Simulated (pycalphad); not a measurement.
CALPHAD calculation (pycalphad, COST 507 light-alloy database (1999)), 1 atm. The database dates from 1999; later assessments differ in places, in temperatures and in the compounds included.

**Al-3.24Zn-39.12Sn (wt.%): equilibrium cooling sequence**

```
T (°C)             phases above               phases below
------  -----------------------  -------------------------
601.7                    liquid               fcc + liquid
218.2              fcc + liquid    bct (Sn) + fcc + liquid
214.4   bct (Sn) + fcc + liquid             bct (Sn) + fcc
114.9            bct (Sn) + fcc  bct (Sn) + fcc + hcp (Zn)
```

Changes were sought between steps of 20 K, so a narrower field can be missed.
